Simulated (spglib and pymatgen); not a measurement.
**DyReB$_{4}$: a form to analyse**

DyReB4: orthorhombic, a = 5.9722 Å, b = 11.5609 Å, c = 3.6216 Å, α = 90.00°, β = 90.00°, γ = 90.00°.

Task: Compute d for (-2 3 2) and (-1 -2 3) and their interplanar angle.

Result: d(-2 3 2) = 1.437 Å, d(-1 -2 3) = 1.159 Å, angle between normals 38.7°; both lie in the zone [13 4 7].

Task: Compute d for (203) and (-1 1 1) and their interplanar angle.

Result: d(203) = 1.119 Å, d(-1 1 1) = 2.991 Å, angle between normals 54.7°; both lie in the zone [-3 -5 2].

Task: Compute d for (3 1 -1) and (332) and their interplanar angle.

Result: d(3 1 -1) = 1.725 Å, d(332) = 1.265 Å, angle between normals 74.5°; both lie in the zone [5 -9 6].

Structure: Materials Project mp-1190368, relaxed with DFT. Worked out with spglib and pymatgen to 0.01 Å.
